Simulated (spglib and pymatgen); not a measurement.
Space group P6₃/mmc (No. 194); a = 5.157 Å, b = 5.157 Å, c = 8.373 Å, α = 90.00°, β = 90.00°, γ = 120.00°

| atom | site | symmetry | x | y | z |
|---|---|---|---|---|---|
| Mg | 4f | 3m. | 0.3333 | 0.6667 | 0.0622 |
| Zn | 2a | -3m. | 0.0000 | 0.0000 | 0.0000 |
| Zn | 6h | mm2 | 0.3396 | 0.1698 | 0.2500 |

Question: Generate every atomic position in the conventional cell.

Answer: 12 atoms, in fractional coordinates:

```tsv
atom	x	y	z
Mg	0.3333	0.6667	0.0622
Mg	0.3333	0.6667	0.4378
Mg	0.6667	0.3333	0.5622
Mg	0.6667	0.3333	0.9378
Zn	0.0000	0.0000	0.0000
Zn	0.0000	0.0000	0.5000
Zn	0.1698	0.3396	0.7500
Zn	0.1698	0.8302	0.7500
Zn	0.3396	0.1698	0.2500
Zn	0.6604	0.8302	0.7500
Zn	0.8302	0.1698	0.2500
Zn	0.8302	0.6604	0.2500
```

Structure: Materials Project mp-1124, relaxed with DFT. By spglib and pymatgen, symprec 0.01 Å.
